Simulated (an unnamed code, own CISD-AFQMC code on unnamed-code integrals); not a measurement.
HBF, SMILES `[BH-]F` (excited triplet) (charge -1, multiplicity 3). This triplet is an excited state, 0.69 eV above the relaxed singlet at the level composite: frozen-core CCSD(T) with HF/aug-cc-pVQZ and the correlation energy extrapolated as X^-3 from aug-cc-pVTZ and aug-cc-pVQZ, plus CCSDT(Q) minus CCSD(T) in aug-cc-pVDZ // PBE0-D3(BJ)/def2-TZVPD (unnamed code).

Cartesian coordinates (Å):
```xyz
3

B     -0.0873     0.4228     0.0000
F      1.1790    -0.1614     0.0000
H     -1.0917    -0.2615     0.0000
```
Charge -1, spin multiplicity 3.

Frozen-core energies in aug-cc-pVDZ from the unnamed code at a geometry from PBE0-D3(BJ)/def2-TZVPD; the HF reference has <S^2> = 2.00 and the T1 diagnostic is 0.020.

| level | energy (Ha) |
|---|---|
| HF | -124.66186 |
| MP2 | -124.94507 |
| CCSD | -124.95929 |

Question: Estimate the energies of CCSD(T), CCSDT, phaseless AFQMC, CISD trial (own CISD-AFQMC code on the unnamed code integrals; ±0.22 mHa) and CCSDT(Q), and give each level's difference from CCSDT(Q).

Answer: 
```json
[
 {"level": "MP2", "energy (Ha)": "-124.94507", "difference from CCSDT(Q) (mHa)": "23.20"},
 {"level": "CCSD", "energy (Ha)": "-124.95929", "difference from CCSDT(Q) (mHa)": "8.97"},
 {"level": "CCSD(T)", "energy (Ha)": "-124.96706", "difference from CCSDT(Q) (mHa)": "1.20"},
 {"level": "CCSDT", "energy (Ha)": "-124.96785", "difference from CCSDT(Q) (mHa)": "0.42"},
 {"level": "phaseless AFQMC, CISD trial (own CISD-AFQMC code on the unnamed code integrals; ±0.22 mHa)", "energy (Ha)": "-124.96799", "difference from CCSDT(Q) (mHa)": "0.27"},
 {"level": "CCSDT(Q)", "energy (Ha)": "-124.96826", "difference from CCSDT(Q) (mHa)": "0.00"}
]
```
